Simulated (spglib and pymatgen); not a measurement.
```cif
data_Ba2Mn2O6
_chemical_formula_sum 'Ba2 Mn2 O6'
_space_group_name_H-M_alt 'P63mc'
_space_group_IT_number 186
_space_group_name_Hall 'P 6c -2c'
_cell_length_a 5.72131
_cell_length_b 5.72131
_cell_length_c 4.88191
_cell_angle_alpha 90.000
_cell_angle_beta 90.000
_cell_angle_gamma 120.000
loop_
_atom_site_label
_atom_site_type_symbol
_atom_site_symmetry_multiplicity
_atom_site_Wyckoff_symbol
_atom_site_fract_x
_atom_site_fract_y
_atom_site_fract_z
_atom_site_occupancy
Ba1 Ba 2 b 0.33333 0.66667 0.23183 1
Mn1 Mn 2 a 0.00000 0.00000 0.46623 1
O1 O 6 c 0.29548 0.14774 0.21602 1
```

Question: With the formal charges Ba +2, Mn +4, O -2, give the electrostatic site potentials and the Ewald energy per formula unit.

Answer: Ewald energy -177.49 eV per BaMnO3 (-17125 kJ/mol). Potentials: Ba (2b) -19.17 V, Mn (2a) -41.75 V, O (6c) 24.94 V (zero of potential: the cell average). This is the point-charge term alone, without repulsion, polarisation or covalency.

Structure: Materials Project mp-1205336, relaxed with DFT. (spglib and pymatgen; tolerance 0.01 Å.)
